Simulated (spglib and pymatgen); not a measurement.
Space group Cmcm (No. 63); a = 4.034 Å, b = 16.815 Å, c = 4.141 Å, α = 90.00°, β = 90.00°, γ = 90.00°

```csv
atom,site,symmetry,x,y,z
Lu,4c,m2m,0.0000,0.1103,0.7500
Fe,4c,m2m,0.0000,0.6779,0.2500
Ge,4c,m2m,0.0000,0.2525,0.2500
Ge,4c,m2m,0.0000,0.5441,0.2500
```

### Question
How many optical modes are there at Γ, of which symmetry, and which show in IR and Raman spectra?

### Answer
Point group mmm, 8 atoms in the primitive cell, 24 modes. Γ = 4Ag + 4B1g + 4B3g + 4B1u + 4B2u + 4B3u. Acoustic: B1u + B2u + B3u. IR active: 3B1u + 3B2u + 3B3u. Raman active: 4Ag + 4B1g + 4B3g. Silent: none. (Labels as in phonopy's character tables, standard setting.)

Structure: Materials Project mp-973954, relaxed with DFT. Worked out with spglib and pymatgen to 0.01 Å.
